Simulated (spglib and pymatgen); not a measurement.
Space group I4/m (No. 87); a = b = 6.7023 Å, c = 4.1605 Å, α = β = γ = 90.00°

| atom | site | symmetry | x | y | z |
|---|---|---|---|---|---|
| Tm | 2a | 4/m.. | 0.0000 | 0.0000 | 0.0000 |
| Au | 8h | m.. | 0.4000 | 0.1997 | 0.0000 |

All Au atoms are moved by 0.15 Å along [111], the rest is kept.

Question: What space group results, and how do the sites split?

Answer: Triclinic, point group 1 (order 1, from 8), Pearson symbol aP5. Sites in one of the equivalent settings:

Space group P1 (No. 1); a = 4.161 Å, b = c = 5.176 Å, α = 80.70°, β = γ = 66.30°

```tsv
atom	site	symmetry	x	y	z
Tm	1a	1	0.0000	0.0000	0.0000
Au	1a	1	0.8003	0.6287	0.7998
Au	1a	1	0.1997	0.4293	0.2002
Au	1a	1	0.6000	0.2292	0.5997
Au	1a	1	0.4000	0.8287	0.4003
```

Structure: Materials Project mp-1068348, relaxed with DFT. (spglib and pymatgen; tolerance 0.01 Å.)
